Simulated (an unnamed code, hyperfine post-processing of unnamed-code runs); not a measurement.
# Reading the 29Si spectrum of Li3CrSiO5

Calculated values: DFT, PBEsol+U, plane-wave PAW, default files (PAW set soft_2), collinear spin, scalar-relativistic (unnamed code), contact and point-dipole shifts scaled to 340 K with Θ = 0 K (a pure Curie law); spin-only moments, above the ordering temperature.

```
Cr Si O Li
1.0
     5.09718    0.00000    0.00000
     1.62740    5.49684    0.00000
     1.50802    1.09299    5.96505
Cr Si O Li
2 2 10 6
Cartesian
  2.7554 4.4626 4.7003
  5.4773 2.1272 1.2648
  1.9441 1.6915 4.6806
  6.2885 4.8983 1.2845
  4.3026 5.6234 4.2819
  3.4039 2.6222 4.2984
  7.2224 6.2342 5.3983
  6.2705 1.9143 3.1282
  6.3322 3.2937 5.3347
  1.9004 3.2962 0.6304
  1.9621 4.6755 2.8369
  1.0102 0.3557 0.5668
  4.8287 3.9676 1.6666
  3.9300 0.9664 1.6831
  3.7162 4.1739 0.0422
  5.3915 3.6904 3.5629
  4.4871 0.9472 3.5971
  3.7455 5.6426 2.3680
  2.8411 2.8994 2.4022
  4.5164 2.4160 5.9229
```

29Si MAS at 9.4 T (79.6 MHz), 40 kHz, 340 K; contact and dipolar shift alone, no orbital or quadrupolar part; lines under 1.5 % of the strongest are left out. Lines of the NMR spectrum (strongest = 100):

| position (ppm) | intensity |
| --- | --- |
| 15495.8 | 2.7 |
| 15998.5 | 14 |
| 16501.1 | 75 |
| 17003.8 | 100 |
| 17506.5 | 46 |
| 18009.1 | 24 |
| 18511.8 | 5.0 |

**Question.** Which lines are isotropic ones rather than spinning sidebands, and which Si atoms give them?

Sidebands are spaced by 503 ppm (the spinning rate over the resonance of 79.6 MHz). An isotropic line need not be the tallest: it is the area-weighted centre of its own family of sidebands, and the one that stays put when the rate is changed. Isotropic shifts: 17004 ppm for atom 3 and the 1 atom equivalent to it (4 Cr through links of 94 to 100° (6) and 176° (1)), reduced anisotropy 1251 ppm.

Measured cost of this study's runs, whether or not they are used above (unnamed code, Li3CrSiO5, 20 atoms), all on 8 threads of Intel Xeon at 2.60GHz (Ice Lake), shared host:

| run | level | k-mesh | cutoff | runs | wall time |
| --- | --- | --- | --- | --- | --- |
| relaxation of atoms and fields at the nuclei | PBEsol+U, spin-polarised | 4×4×4 | 420 eV | 1 | 29 s |
| SCF and fields at the nuclei | PBEsol+U, spin-polarised | 5×4×4 | 420 eV | 2 | 13 to 22 s each |
| SCF and fields at the nuclei | r2SCAN, spin-polarised | 5×4×4 | 500 eV | 1 | 29 s |
| SCF and fields at the nuclei | LDA+U, spin-polarised | 5×4×4 | 420 eV | 1 | 16 s |
| SCF and fields at the nuclei (altered settings) | PBEsol+U, spin-polarised | 5×4×4 | 420 eV | 1 | 12 s |

[Logs are printed without paths, hosts, clocks, repeated set-up lines and the standing remarks that a program may print on its own settings, such as how far it seeks lower states.]

[Hosts, paths, dates, database ids (printed as entryN), source tags and the programs' standing remarks are cut or masked in the printed files.]
